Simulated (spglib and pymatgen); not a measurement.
# Yb$_{3}$Ga$_{8}$Ir$_{3}$ in Immm

```cif
data_Ga16Ir6Yb6
_chemical_formula_sum 'Yb6 Ga16 Ir6'
_space_group_name_H-M_alt 'Immm'
_space_group_IT_number 71
_space_group_name_Hall '-I 2 2'
_cell_length_a 4.23954
_cell_length_b 9.72058
_cell_length_c 12.59641
_cell_angle_alpha 90.000
_cell_angle_beta 90.000
_cell_angle_gamma 90.000
loop_
_atom_site_label
_atom_site_type_symbol
_atom_site_symmetry_multiplicity
_atom_site_Wyckoff_symbol
_atom_site_fract_x
_atom_site_fract_y
_atom_site_fract_z
_atom_site_occupancy
Yb1 Yb 2 c 0.00000 0.00000 0.50000 1
Yb2 Yb 4 i 0.00000 0.00000 0.17377 1
Ga1 Ga 8 l 0.00000 0.28903 0.37802 1
Ga2 Ga 8 l 0.00000 0.36466 0.16885 1
Ir1 Ir 2 b 0.50000 0.00000 0.00000 1
Ir2 Ir 4 g 0.00000 0.22174 0.00000 1
```

### Question
What layers does a cut along (110) meet, and what is the surface unit cell?

### Answer
Surface mesh 8.233 Å × 8.233 Å, angle 99.8°, area 66.79 Å². The stacking repeats (up to a lateral shift) every 3.886 Å. Layers (atoms within 0.1 Å grouped), per mesh:

```json
[
 {"layer": "1", "height (Å)": "0.00", "atoms": "Yb3", "gap to next (Å)": "0.86"},
 {"layer": "2", "height (Å)": "0.86", "atoms": "Ir", "gap to next (Å)": "0.26"},
 {"layer": "3", "height (Å)": "1.12", "atoms": "Ga2", "gap to next (Å)": "0.29"},
 {"layer": "4", "height (Å)": "1.42", "atoms": "Ga2", "gap to next (Å)": "0.53"},
 {"layer": "5", "height (Å)": "1.94", "atoms": "Ir", "gap to next (Å)": "0.53"},
 {"layer": "6", "height (Å)": "2.47", "atoms": "Ga2", "gap to next (Å)": "0.29"},
 {"layer": "7", "height (Å)": "2.76", "atoms": "Ga2", "gap to next (Å)": "0.26"},
 {"layer": "8", "height (Å)": "3.02", "atoms": "Ir", "gap to next (Å)": "0.86"}
]
```

Coordinates from mp-1105061 of the Materials Project (computed, not measured). By spglib and pymatgen, symprec 0.01 Å.
